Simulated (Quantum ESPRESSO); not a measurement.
Output of a Quantum ESPRESSO run (abridged):

```
     Message from routine setup:
     using ibrav=0 with symmetry is DISCOURAGED, use correct ibrav instead
     G-vector sticks info
     --------------------
     sticks:   dense  smooth     PW     G-vecs:    dense   smooth      PW
     Sum        3505    3505    949               182959   182959   26005

     bravais-lattice index     =            0
     lattice parameter (alat)  =      11.3533  a.u.
     unit-cell volume          =    1726.7444 (a.u.)^3
     number of atoms/cell      =           15
     number of atomic types    =            3
     number of electrons       =       132.00
     number of Kohn-Sham states=           79
     kinetic-energy cutoff     =      85.0000  Ry
     charge density cutoff     =     340.0000  Ry
     scf convergence threshold =      1.0E-10
     mixing beta               =       0.7000
     number of iterations used =            8  plain     mixing
     Exchange-correlation= PBESOL
                           (   1   4  10   8   0   0   0)

     crystal axes: (cart. coord. in units of alat)
               a(1) = (   1.000000   0.000000   0.000000 )
               a(2) = (   0.000000   1.000000   0.000000 )
               a(3) = (   0.000000   0.000000   1.179935 )

     reciprocal axes: (cart. coord. in units 2 pi/alat)
               b(1) = (  1.000000  0.000000  0.000000 )
               b(2) = (  0.000000  1.000000  0.000000 )
               b(3) = (  0.000000  0.000000  0.847504 )

     ./Mg.upf
     Pseudo is Norm-conserving, Zval = 10.0
     Using radial grid of 1510 points,  4 beta functions with:

     ./Au.upf
     Pseudo is Norm-conserving + core correction, Zval = 19.0
     Using radial grid of 1340 points,  7 beta functions with:

     ./F.upf
     Pseudo is Norm-conserving + core correction, Zval =  7.0
     Using radial grid of  832 points,  5 beta functions with:

     atomic species   valence    mass     pseudopotential
   [... lines left out ...]
         7        F      tau(   7) = (   0.7956800   0.2417700   0.2352319  )
         8        F      tau(   8) = (   0.7582300   0.2043200   0.9447033  )
         9        F      tau(   9) = (   0.7956800   0.7582300   0.2352319  )
        10        F      tau(  10) = (   0.2417700   0.7956800   0.9447033  )
        11        F      tau(  11) = (   0.2043200   0.2417700   0.2352319  )
        12        F      tau(  12) = (   0.0000000   0.5000000   0.5795016  )
        13        F      tau(  13) = (   0.5000000   0.0000000   0.6004336  )
        14        F      tau(  14) = (   0.0000000   0.5000000   1.1087615  )
        15        F      tau(  15) = (   0.5000000   0.0000000   0.0711737  )

     number of k points=     3  Gaussian smearing, width (Ry)=  0.0015
                       cart. coord. in units 2pi/alat
        k(    1) = (   0.1666667   0.1666667   0.2118760), wk =   0.8888889
        k(    2) = (   0.1666667  -0.5000000   0.2118760), wk =   0.8888889
        k(    3) = (  -0.5000000  -0.5000000   0.2118760), wk =   0.2222222

     Dense  grid:   182959 G-vectors     FFT dimensions: (  72,  72,  80)

     Initial potential from superposition of free atoms

     starting charge     131.9989, renormalised to     132.0000
     Self-consistent Calculation

     iteration #  1     ecut=    85.00 Ry     beta= 0.70
     Davidson diagonalization with overlap
     ethr =  1.00E-02,  avg # of iterations =  6.0

     total energy              =   -1292.91608488 Ry
     estimated scf accuracy    <       6.99329295 Ry

     iteration #  2     ecut=    85.00 Ry     beta= 0.70
     Davidson diagonalization with overlap
     ethr =  5.30E-03,  avg # of iterations =  2.3

     total energy              =   -1293.51696570 Ry
     estimated scf accuracy    <      22.81803432 Ry

     iteration #  3     ecut=    85.00 Ry     beta= 0.70
     Davidson diagonalization with overlap
     ethr =  5.30E-03,  avg # of iterations =  2.0

     total energy              =   -1296.94339313 Ry
     estimated scf accuracy    <       1.87212004 Ry

   [... 8 blocks of this kind left out ...]

     iteration # 12     ecut=    85.00 Ry     beta= 0.70
     Davidson diagonalization with overlap
     ethr =  7.20E-12,  avg # of iterations =  2.0

     total energy              =   -1297.09129126 Ry
     estimated scf accuracy    <          1.0E-09 Ry

     iteration # 13     ecut=    85.00 Ry     beta= 0.70
     Davidson diagonalization with overlap
     ethr =  7.60E-13,  avg # of iterations =  2.0
     End of self-consistent calculation

          k = 0.1667 0.1667 0.2119 ( 22856 PWs)   bands (ev):

  -107.3354-107.3354 -74.0028 -58.6670 -58.6670 -58.4508 -58.4508 -58.3734
   -58.3734 -40.9085 -40.9085 -40.8910 -21.8548 -21.6583 -21.3578 -21.3459
   -21.2724 -21.2133 -21.0791 -21.0534 -20.9146 -20.8316 -20.3080 -20.3018
    -6.8621  -6.7159  -6.6985  -6.5599  -5.9175  -5.7943  -5.7458  -5.6841
    -5.3289  -5.2709  -5.2500  -5.0057  -3.8827  -3.7809  -3.7035  -3.6758
    -3.3999  -3.0412  -2.8623  -2.7555  -2.3745  -2.3178  -2.1773  -1.9954
    -1.9003  -1.8291  -1.7875  -1.6713  -1.6602  -1.5482  -1.4787  -1.4438
    -1.4203  -1.3497  -1.3111  -1.2696  -1.1749  -1.1037  -0.4937  -0.4819
    -0.3902  -0.3154   1.1798   1.1932   1.5012   1.8196   5.9464   7.6154
     8.3996   9.9997  10.1832  10.8825  11.0863  11.3804  11.8900

          k = 0.1667-0.5000 0.2119 ( 22860 PWs)   bands (ev):

  -107.3354-107.3354 -74.0028 -58.6670 -58.6670 -58.4508 -58.4508 -58.3734
   -58.3734 -40.9085 -40.9085 -40.8910 -21.7528 -21.6938 -21.4198 -21.3569
   -21.2875 -21.2576 -21.1323 -20.9868 -20.8780 -20.8196 -20.3046 -20.3031
    -6.8842  -6.7544  -6.7205  -6.6167  -5.8309  -5.7764  -5.7667  -5.7048
    -5.2820  -5.2198  -5.1786  -4.9465  -3.9880  -3.6956  -3.6927  -3.3724
    -3.3084  -3.1641  -3.0912  -2.7791  -2.3708  -2.3106  -2.1940  -2.1499
    -1.9664  -1.7892  -1.7447  -1.7088  -1.6263  -1.5511  -1.5421  -1.4918
    -1.4343  -1.3764  -1.3040  -1.2674  -1.1408  -1.0895  -0.5325  -0.4413
    -0.4189  -0.3560   1.0589   1.1836   1.6975   1.7450   6.5628   7.4282
     8.1946   9.5194  10.2372  10.6867  11.2784  11.4823  11.8894

          k =-0.5000-0.5000 0.2119 ( 22844 PWs)   bands (ev):

  -107.3354-107.3354 -74.0028 -58.6670 -58.6670 -58.4508 -58.4508 -58.3734
   -58.3734 -40.9085 -40.9085 -40.8910 -21.6935 -21.6935 -21.4414 -21.3460
   -21.3460 -21.3232 -21.0535 -20.9577 -20.8665 -20.8665 -20.3043 -20.3043
    -6.8914  -6.8914  -6.5709  -6.5709  -5.8979  -5.7315  -5.7315  -5.7275
    -5.3250  -5.1993  -4.9247  -4.9247  -4.1022  -3.9845  -3.4380  -3.3505
   [... lines left out ...]
     the Fermi energy is     0.1068 ev
!    total energy              =   -1297.09129126 Ry
   [... lines left out ...]
     atom    3 type  2   force =     0.00000000    0.00000000    0.01737907
     atom    4 type  3   force =     0.02841564   -0.02724611    0.00162052
     atom    5 type  3   force =    -0.02724611   -0.02841564   -0.00162052
     atom    6 type  3   force =    -0.02841564    0.02724611    0.00162052
     atom    7 type  3   force =     0.02724611    0.02841564   -0.00162052
     atom    8 type  3   force =    -0.02841564   -0.02724611    0.00162052
     atom    9 type  3   force =     0.02724611   -0.02841564   -0.00162052
     atom   10 type  3   force =     0.02841564    0.02724611    0.00162052
     atom   11 type  3   force =    -0.02724611    0.02841564   -0.00162052
     atom   12 type  3   force =     0.00000000    0.00000000   -0.04738238
     atom   13 type  3   force =     0.00000000    0.00000000    0.04738238
     atom   14 type  3   force =     0.00000000    0.00000000    0.03814819
     atom   15 type  3   force =     0.00000000    0.00000000   -0.03814819

     Total force =     0.142913     Total SCF correction =     0.000011

          total   stress  (Ry/bohr**3)                   (kbar)     P=      -62.95
  -0.00040761   0.00000000   0.00000000          -59.96        0.00        0.00
   0.00000000  -0.00040761   0.00000000            0.00      -59.96        0.00
   0.00000000   0.00000000  -0.00046853            0.00        0.00      -68.92

   JOB DONE.
```

Q: What input produced this log?

A: Other spellings and defaults could give the same log, and not every line can be read from it. The input that was run (DFT, PBEsol, plane waves, PseudoDojo standard norm-conserving (PBESOL) pseudopotentials):

```fortran
&CONTROL
  calculation = 'scf',
  prefix = 'mg(auf6)2',
  outdir = './work',
  pseudo_dir = './',
  tprnfor = .true.,
  tstress = .true.,
/
&SYSTEM
  ibrav = 0,
  celldm(1) = 11.35333094,
  nat = 15,
  ntyp = 3,
  ecutwfc = 85,
  occupations = 'smearing',
  smearing = 'gauss',
  degauss = 0.00147,
/
&ELECTRONS
  conv_thr = 1.0d-10,
  mixing_beta = 0.7,
/
ATOMIC_SPECIES
Mg    24.3050  Mg.upf
Au   196.9666  Au.upf
F     18.9984  F.upf
ATOMIC_POSITIONS {crystal}
Mg    0.00000000    0.00000000    0.00000000
Au    0.00000000    0.50000000    0.21629000
Au    0.50000000    0.00000000    0.78371000
F     0.24177000    0.20432000    0.80064000
F     0.20432000    0.75823000    0.19936000
F     0.75823000    0.79568000    0.80064000
F     0.79568000    0.24177000    0.19936000
F     0.75823000    0.20432000    0.80064000
F     0.79568000    0.75823000    0.19936000
F     0.24177000    0.79568000    0.80064000
F     0.20432000    0.24177000    0.19936000
F     0.00000000    0.50000000    0.49113000
F     0.50000000    0.00000000    0.50887000
F     0.00000000    0.50000000    0.93968000
F     0.50000000    0.00000000    0.06032000
K_POINTS {automatic}
3 3 2  1 1 1
CELL_PARAMETERS {alat}
   1.00000000     0.00000000     0.00000000
   0.00000000     1.00000000     0.00000000
   0.00000000     0.00000000     1.17993520
```

The starting cell comes from a database of computed structures (which also holds hypothetical and non-ambient phases and stackings), without a prior relaxation at this level. Its lattice was rescaled by a random factor within 2.5 % of one. With a pressure of about -6 GPa the cell is away from its equilibrium volume at this level. Forces in this geometry exceed 1 eV/Å.
